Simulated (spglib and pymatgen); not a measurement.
## TbBi: one structure

```yaml
crystal:
  lattice:
    - [0.00000, 3.16742, 3.16742]
    - [3.16742, 0.00000, 3.16742]
    - [3.16742, 3.16742, 0.00000]
  atoms:
    - { symbol: Tb, position: [0.00000, 0.00000, 0.00000] }
    - { symbol: Bi, position: [0.50000, 0.50000, 0.50000] }
```

Q: Give it as an XYZ file.

A: 
```xyz
2
Lattice="0.0000 3.1674 3.1674 3.1674 0.0000 3.1674 3.1674 3.1674 0.0000" Properties=species:S:1:pos:R:3 pbc="T T T"
Tb     0.0000     0.0000     0.0000
Bi     3.1674     3.1674     3.1674
```

The structure is the DFT-relaxed one (GGA, GGA+U or r2SCAN) of Materials Project entry mp-22921. Worked out with spglib and pymatgen to 0.01 Å.
